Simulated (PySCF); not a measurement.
Zr(OH)4 (H4O4Zr), SMILES [OH][Zr]([OH])([OH])[OH], multiplicity 1.

Geometry optimised at PBE-D3(BJ)/def2-SVP. The spin state was assumed, not searched. The isomer is the one that the SMILES or the coordinates give; other isomers of the formula were not compared. The def2 effective core potentials stand for the cores of Zr; spin–orbit coupling is left out. Other conformers were not sampled.

Level of theory: ωB97X/def2-TZVP run with PySCF.

Symmetry labels are those of the subgroup D2 that the program uses (full group Td).

**Question.** List the valence orbital energies around the gap with their symmetry. (The exact figures need the calculation; the answer reports its results.)

**Answer.** 
| orbital | symmetry | energy (eV) |
|---|---|---|
| HOMO−7 | A | -12.39 |
| HOMO−6 | A | -12.39 |
| HOMO−5 | B1 | -11.65 |
| HOMO−4 | B2 | -11.65 |
| HOMO−3 | B3 | -11.65 |
| HOMO−2 | B1 | -10.95 |
| HOMO−1 | B2 | -10.95 |
| HOMO | B3 | -10.95 |
| LUMO | A | 1.71 |
| LUMO+1 | B1 | 2.48 |
| LUMO+2 | B2 | 2.48 |
| LUMO+3 | B3 | 2.48 |
